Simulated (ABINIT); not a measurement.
Several settings converged on LiH (I4mm, 2 atoms in the cell)

```
CELL_PARAMETERS angstrom
      0.00000     2.05020     2.05020
      2.05020     0.00000     2.05020
      2.05020     2.05020     0.00000
ATOMIC_POSITIONS crystal
  Li 0.01219 0.01219 0.98781
  H  0.50000 0.50000 0.50000
```

Base method: PBE, norm-conserving pseudopotentials (PseudoDojo nc-sr-05 PBE standard) (plane waves; ABINIT 10.0.3).

Base settings: pseudos = [Li.upf, H.upf]; ecut = 37 Ha; ixc = 11; occopt = 3; tsmear = 0.00183747 Ha; ngkpt = 5 5 5; nshiftk = 1; shiftk = 0 0 0; potentials = PseudoDojo nc-sr-05 PBE standard; nband = 7.

The count of work is k-points × plane waves × bands × iterations; it is no time. 

**The cutoff for other potential files**

Level: DFT, PBE, plane waves, norm-conserving pseudopotentials (PseudoDojo nc-fr-04 PBE standard).

In this ladder: potentials = PseudoDojo nc-fr-04 PBE standard.

The second cell is the first with its lattice scaled by 0.98.

The mesh stays at the base's, so the ladder's end is converged at best in this setting alone.

Only quantities that move along the ladder and can be compared are tabulated.

| ecut | free energy less the last step's (meV/atom) | energy of the compressed cell less the first (meV/atom) | pressure (GPa) | gap on the mesh (eV) | count of work / last |
|---|---|---|---|---|---|
| 17 Ha | 1119.33 | 7.07 | -70.16 | 3.929 | 0.097 |
| 20 Ha | 452.79 | -9.34 | -37.94 | 3.963 | 0.12 |
| 26 Ha | 52.40 | -2.87 | -8.90 | 3.988 | 0.18 |
| 31 Ha | 5.41 | -3.77 | -3.22 | 3.989 | 0.24 |
| 37 Ha | 0.35 | -4.01 | -2.23 | 3.989 | 0.35 |
| 44 Ha | 0.20 | -4.01 | -2.20 | 3.989 | 0.46 |
| 56 Ha | 0.10 | -4.01 | -2.20 | 3.989 | 0.66 |
| 74 Ha | 0.00 | -4.01 | -2.19 | 3.989 | 1.0 |

Coarsest ecut that holds the pressure within 0.1 GPa of the last step, with all finer ones: 37 Ha, at 0.35 of the last step's count of work; the step before is off by 1.0 GPa.

Coarsest ecut that holds the free energy within 2 meV/atom of the last step, with all finer ones: 37 Ha, at 0.35 of the last step's count of work; the step before is off by 5.4 meV/atom.

Coarsest ecut that holds the energy of the compressed cell less the first within 0.5 meV/atom of the last step, with all finer ones: 31 Ha, at 0.24 of the last step's count of work; the step before is off by 1.1 meV/atom.

The energy difference between the two cells stays within 1 meV/atom of the last step's from 31 Ha on, the total only from 37 Ha on: much of the error is common to both cells and cancels.

At the lowest cutoff the pressure lies 68.0 GPa under the last step's, the usual sign of Pulay stress in an incomplete plane-wave basis.

**The setting fft**

The mesh stays at the base's, so the ladder's end is converged at best in this setting alone.

Only quantities that move along the ladder and can be compared are tabulated.

| boxcutmin | free energy less the last step's (meV/atom) | pressure (GPa) |
|---|---|---|
| 1.2 | -2.20 | -1.75 |
| 1.5 | 0.01 | -2.23 |
| 1.8 | 0.00 | -2.23 |
| 2.5 | 0.00 | -2.23 |

Coarsest boxcutmin that holds the free energy within 0.5 meV/atom of the last step, with all finer ones: 1.5; the step before is off by 2.2 meV/atom.

Coarsest boxcutmin that holds the pressure within 0.2 GPa of the last step, with all finer ones: 1.5; the step before is off by 0.48 GPa.

On the base run: the starting cell has typed, rounded lattice constants, without a prior relaxation at this level. Its lattice was rescaled by up to half a per cent. One atom was moved a little off its site on purpose.
